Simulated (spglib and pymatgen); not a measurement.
Space group C222₁ (No. 20); a = 7.2844 Å, b = 10.2468 Å, c = 7.2881 Å, α = β = γ = 90.00°

```csv
atom,site,symmetry,x,y,z
Lu,8c,1,0.2663,0.2651,0.2475
Lu,4a,2..,0.4888,0.0000,0.0000
Sb,4a,2..,0.0003,0.0000,0.0000
O,4b,.2.,0.0000,0.6386,0.2500
O,4b,.2.,0.0000,0.0744,0.7500
O,8c,1,0.2033,0.1248,0.0299
O,4b,.2.,0.0000,0.3697,0.2500
O,8c,1,0.1955,0.1277,0.4656
```

**Question.** List all atoms of the conventional cell.

**Answer.** 44 atoms, in fractional coordinates:

```csv
atom,x,y,z
Lu,0.2337,0.2349,0.7475
Lu,0.2337,0.7651,0.2525
Lu,0.2663,0.2651,0.2475
Lu,0.2663,0.7349,0.7525
Lu,0.7337,0.2651,0.2525
Lu,0.7337,0.7349,0.7475
Lu,0.7663,0.2349,0.7525
Lu,0.7663,0.7651,0.2475
Lu,0.0112,0.5000,0.5000
Lu,0.4888,0.0000,0.0000
Lu,0.5112,0.0000,0.5000
Lu,0.9888,0.5000,0.0000
Sb,0.0003,0.0000,0.0000
Sb,0.4997,0.5000,0.5000
Sb,0.5003,0.5000,0.0000
Sb,0.9997,0.0000,0.5000
O,0.0000,0.3614,0.7500
O,0.0000,0.6386,0.2500
O,0.5000,0.1386,0.2500
O,0.5000,0.8614,0.7500
O,0.0000,0.0744,0.7500
O,0.0000,0.9256,0.2500
O,0.5000,0.4256,0.2500
O,0.5000,0.5744,0.7500
O,0.2033,0.1248,0.0299
O,0.2033,0.8752,0.9701
O,0.2967,0.3752,0.5299
O,0.2967,0.6248,0.4701
O,0.7033,0.3752,0.9701
O,0.7033,0.6248,0.0299
O,0.7967,0.1248,0.4701
O,0.7967,0.8752,0.5299
O,0.0000,0.3697,0.2500
O,0.0000,0.6303,0.7500
O,0.5000,0.1303,0.7500
O,0.5000,0.8697,0.2500
O,0.1955,0.1277,0.4656
O,0.1955,0.8723,0.5344
O,0.3045,0.3723,0.9656
O,0.3045,0.6277,0.0344
O,0.6955,0.3723,0.5344
O,0.6955,0.6277,0.4656
O,0.8045,0.1277,0.0344
O,0.8045,0.8723,0.9656
```

Coordinates from mp-1210508 of the Materials Project (computed, not measured). Analysis: spglib and pymatgen, 0.01 Å.
